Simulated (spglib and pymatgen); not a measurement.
Simulated powder pattern, Cu Kα1, λ = 1.54056 Å (kinematic, ideal powder, no thermal factors, no anomalous dispersion; the 14 strongest lines at most, above 1 %, up to 2θ = 90°):

```
2θ (°)  I/Imax (%)
------  ----------
32.40           28
32.57           32
33.35           18
33.49           17
34.94           18
35.63           17
35.87           82
37.92           94
37.99          100
38.23           19
42.96           75
44.04           16
49.81           84
52.42           17
```

**Question.** To which candidate does the pattern belong?
(A) Pr5P12Ru19, P-62m (No. 189), a = b = 12.5781 Å, c = 4.0165 Å, α = β = 90.00°, γ = 120.00°
(B) Pr2MgNi9, R3m, hexagonal axes (No. 160), a = b = 4.9925 Å, c = 24.1615 Å, α = β = 90.00°, γ = 120.00°
(C) Pr2Ni12P5, P2₁/m (No. 11), a = 10.8067 Å, b = 3.6581 Å, c = 13.0433 Å, α = γ = 90.00°, β = 107.88°
(D) PrCo5P3, Pnma (No. 62), a = 11.7883 Å, b = 3.7075 Å, c = 10.3496 Å, α = β = γ = 90.00°

**Answer.** C, Pr2Ni12P5, P2₁/m (No. 11), a = 10.8067 Å, b = 3.6581 Å, c = 13.0433 Å, α = γ = 90.00°, β = 107.88°

Other candidates: Pr2MgNi9, DFT-relaxed, Materials Project mp-1219964; PrCo5P3, DFT-relaxed, Materials Project mp-1204625; Pr5P12Ru19, DFT-relaxed, Materials Project mp-1205135.

The structure is the DFT-relaxed one (GGA, GGA+U or r2SCAN) of Materials Project entry mp-1209747. By spglib and pymatgen, symprec 0.01 Å.
